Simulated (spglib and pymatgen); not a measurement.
# HoGa$_{3}$ structure problem

HoGa3: hexagonal, a = 6.0976 Å, b = 6.0976 Å, c = 13.9705 Å, α = 90.00°, β = 90.00°, γ = 120.00°.

Q: Give the spacings of the planes (3 -2 1) and (2 -1 3) and the angle between them.

A: d(3 -2 1) = 1.976 Å, d(2 -1 3) = 2.551 Å, angle between normals 27.0°; both lie in the zone [-5 -7 1].

Q: Compute d for (-1 2 -1) and (-1 3 -2) and their interplanar angle.

A: d(-1 2 -1) = 2.979 Å, d(-1 3 -2) = 1.919 Å, angle between normals 11.2°; both lie in the zone [-1 -1 -1].

Q: Give the spacings of the planes (3 3 -2) and (-1 3 -1) and the angle between them.

A: d(3 3 -2) = 1.006 Å, d(-1 3 -1) = 1.976 Å, angle between normals 48.6°; both lie in the zone [3 5 12].

The structure is the DFT-relaxed one (GGA, GGA+U or r2SCAN) of Materials Project entry mp-570953. By spglib and pymatgen, symprec 0.01 Å.
